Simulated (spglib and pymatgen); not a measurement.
# Ba2Cu3(BrO2)2 in I4/mmm

Space group I4/mmm (No. 139); a = 5.6088 Å, b = 5.6088 Å, c = 14.9518 Å, α = 90.00°, β = 90.00°, γ = 90.00°

```json
[
 {"atom": "Ba", "site": "4e", "symmetry": "4mm", "x": "0.0000", "y": "0.0000", "z": "0.3686"},
 {"atom": "Cu", "site": "4c", "symmetry": "mmm.", "x": "0.0000", "y": "0.5000", "z": "0.0000"},
 {"atom": "Cu", "site": "2a", "symmetry": "4/mmm", "x": "0.0000", "y": "0.0000", "z": "0.0000"},
 {"atom": "Br", "site": "4d", "symmetry": "-4m2", "x": "0.0000", "y": "0.5000", "z": "0.2500"},
 {"atom": "O", "site": "8h", "symmetry": "m.2m", "x": "0.2410", "y": "0.2410", "z": "0.0000"}
]
```

All Br atoms are moved by 0.15 Å along [010], the rest is kept.

**Question.** Give the symmetry of the changed crystal and its independent sites.

**Answer.** Orthorhombic, point group mm2 (order 4, from 16), Pearson symbol oI22. Sites in one of the equivalent settings:

Space group Imm2 (No. 44); a = 5.6088 Å, b = 14.9518 Å, c = 5.6088 Å, α = 90.00°, β = 90.00°, γ = 90.00°

| atom | site | symmetry | x | y | z |
|---|---|---|---|---|---|
| Ba | 4d | m.. | 0.0000 | 0.3686 | 0.0000 |
| Cu | 2a | mm2 | 0.0000 | 0.0000 | 0.5000 |
| Cu | 2b | mm2 | 0.5000 | 0.0000 | 0.0000 |
| Cu | 2a | mm2 | 0.0000 | 0.0000 | 0.0000 |
| Br | 4d | m.. | 0.0000 | 0.2500 | 0.5267 |
| O | 4c | .m. | 0.2410 | 0.0000 | 0.2410 |
| O | 4c | .m. | 0.2590 | 0.5000 | 0.2590 |

The structure is the DFT-relaxed one (GGA, GGA+U or r2SCAN) of Materials Project entry mp-23129. (spglib and pymatgen; tolerance 0.01 Å.)
